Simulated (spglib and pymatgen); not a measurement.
**PtSeS in P3m1**

```cif
data_PtSSe
_chemical_formula_sum 'Pt1 Se1 S1'
_space_group_name_H-M_alt 'P3m1'
_space_group_IT_number 156
_space_group_name_Hall 'P 3 -2"'
_cell_length_a 3.68248
_cell_length_b 3.68248
_cell_length_c 5.42638
_cell_angle_alpha 90.000
_cell_angle_beta 90.000
_cell_angle_gamma 120.000
loop_
_atom_site_label
_atom_site_type_symbol
_atom_site_symmetry_multiplicity
_atom_site_Wyckoff_symbol
_atom_site_fract_x
_atom_site_fract_y
_atom_site_fract_z
_atom_site_occupancy
Pt1 Pt 1 b 0.33333 0.66667 0.00807 1
Se1 Se 1 a 0.00000 0.00000 0.76167 1
S1 S 1 c 0.66667 0.33333 0.23026 1
```

### Question
Decompose the zone-centre vibrations into irreducible representations and say which are IR or Raman active.

### Answer
Point group 3m, 3 atoms in the primitive cell, 9 modes. Γ = 3A1 + 3E. Acoustic: A1 + E. IR active: 2A1 + 2E. Raman active: 2A1 + 2E. Silent: none. (Labels as in phonopy's character tables, standard setting.)

Structure: Materials Project mp-1219720, relaxed with DFT. (spglib and pymatgen; tolerance 0.01 Å.)
